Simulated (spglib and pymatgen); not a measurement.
Here is the system:

```cif
data_In4Pr2Rh2
_chemical_formula_sum 'Pr2 In4 Rh2'
_space_group_name_H-M_alt 'P 1'
_space_group_IT_number 1
_cell_length_a 5.61991
_cell_length_b 5.61991
_cell_length_c 7.96640
_cell_angle_alpha 90.000
_cell_angle_beta 90.000
_cell_angle_gamma 133.306
loop_
_space_group_symop_operation_xyz
  'x, y, z'
loop_
_atom_site_label
_atom_site_type_symbol
_atom_site_fract_x
_atom_site_fract_y
_atom_site_fract_z
_atom_site_occupancy
Pr1 Pr 0.56596 0.43404 0.25000 1
Pr2 Pr 0.43404 0.56596 0.75000 1
In1 In 0.85235 0.14765 0.05103 1
In2 In 0.14765 0.85235 0.94897 1
In3 In 0.14765 0.85235 0.55103 1
In4 In 0.85235 0.14765 0.44897 1
Rh1 Rh 0.28591 0.71409 0.25000 1
Rh2 Rh 0.71409 0.28591 0.75000 1
```

Task: What is the symmetry of this crystal? Give space group, standard cell and sites.

Result: Orthorhombic, point group mmm, Pearson symbol oS16; the primitive cell holds 8 atoms. Sites, in one of the equivalent choices of origin:

Space group Cmcm (No. 63); a = 4.4543 Å, b = 10.3195 Å, c = 7.9664 Å, α = 90.00°, β = 90.00°, γ = 90.00°

| atom | site | symmetry | x | y | z |
|---|---|---|---|---|---|
| Pr | 4c | m2m | 0.0000 | 0.5660 | 0.2500 |
| In | 8f | m.. | 0.0000 | 0.1476 | 0.5510 |
| Rh | 4c | m2m | 0.0000 | 0.2859 | 0.2500 |

Structure: Materials Project mp-1206512, relaxed with DFT. By spglib and pymatgen, symprec 0.01 Å.
